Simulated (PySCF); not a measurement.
Gas-phase reaction: GeCl₂ + 4 H = GeH₃Cl + HCl

Method: PySCF energies plus ideal-gas RRHO corrections (1 bar). † marks an energy on the PBE0/def2-TZVP geometry and frequencies; other levels use their own. 6-31G* has spherical d functions here. Open shells (unrestricted): H (multiplicity 2); the rest are closed-shell singlets. B3LYP is the form with VWN-RPA correlation. Ge: all electrons, no relativistic terms.

B3LYP/6-31G* gives ΔH°(298 K) = -829 kJ.

Q: What do ωB97M-V/def2-TZVP†, PBE/def2-TZVP†, PBE0/def2-QZVP† give?

A: ωB97M-V/def2-TZVP†: -849 kJ; PBE/def2-TZVP†: -803 kJ; PBE0/def2-QZVP†: -832 kJ. For scale, ΔH°(298 K) is -829 kJ at this level, -849 kJ at ωB97M-V/def2-TZVP†, and runs from -913 to -657 kJ over the 20 levels computed († marks an energy on the PBE0/def2-TZVP geometry).
